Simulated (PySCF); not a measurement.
Gas-phase reaction: 3 C4H10 (n-butane) ⇌ 6 CH3 + 2 C3H6 (propylene)

Energies from PySCF (xtb for GFN2), thermal terms from the rigid-rotor harmonic-oscillator model, ideal gas at 1 bar. The comparison is the NASA 1993 polynomial table, which mixes measured and estimated data. S°(298 K) at PBE0/def2-TZVP differs from the NASA 1993 table for C4H10 (n-butane) (-9 J/mol/K); whether the harmonic model or the table's entry is off was not settled. † marks an energy on the PBE0/def2-TZVP geometry and frequencies; other levels use their own. Open shells (unrestricted): CH3 (multiplicity 2); the rest are closed-shell singlets. GFN2 has no spin-polarisation term. The harmonic model lacks anharmonicity and excited electronic states, which grow with temperature; levels with a mode under 35 cm⁻¹ are left out. Internal rotation in C4H10 (n-butane), C3H6 (propylene) is treated as a harmonic vibration of one conformer, which makes the entropy rough.

```json
[
 {"level": "table", "ΔH°(298 K), kJ": "1298.2", "minus table": "-", "ΔG°(2000 K), kJ": "-240.6"},
 {"level": "BLYP/def2-TZVP†", "ΔH°(298 K), kJ": "1130.1", "minus table": "-168.1", "ΔG°(2000 K), kJ": "-484.5"},
 {"level": "GFN2-xTB", "ΔH°(298 K), kJ": "1802.2", "minus table": "504.0", "ΔG°(2000 K), kJ": "170.8"},
 {"level": "HF/def2-TZVP†", "ΔH°(298 K), kJ": "847.1", "minus table": "-451.1", "ΔG°(2000 K), kJ": "-767.5"},
 {"level": "M06-2X/def2-TZVP†", "ΔH°(298 K), kJ": "1313.0", "minus table": "14.8", "ΔG°(2000 K), kJ": "-301.6"},
 {"level": "PBE/def2-SVP", "ΔH°(298 K), kJ": "1362.5", "minus table": "64.3", "ΔG°(2000 K), kJ": "-263.2"},
 {"level": "PBE/def2-TZVP†", "ΔH°(298 K), kJ": "1280.2", "minus table": "-18.0", "ΔG°(2000 K), kJ": "-334.3"},
 {"level": "r2SCAN/def2-TZVP†", "ΔH°(298 K), kJ": "1197.2", "minus table": "-101.0", "ΔG°(2000 K), kJ": "-417.4"},
 {"level": "LDA/def2-TZVP†", "ΔH°(298 K), kJ": "1608.8", "minus table": "310.6", "ΔG°(2000 K), kJ": "-5.8"},
 {"level": "ωB97M-V/def2-TZVP†", "ΔH°(298 K), kJ": "1316.4", "minus table": "18.2", "ΔG°(2000 K), kJ": "-298.2"},
 {"level": "ωB97X-V/def2-TZVP†", "ΔH°(298 K), kJ": "1341.2", "minus table": "43.0", "ΔG°(2000 K), kJ": "-273.4"}
]
```
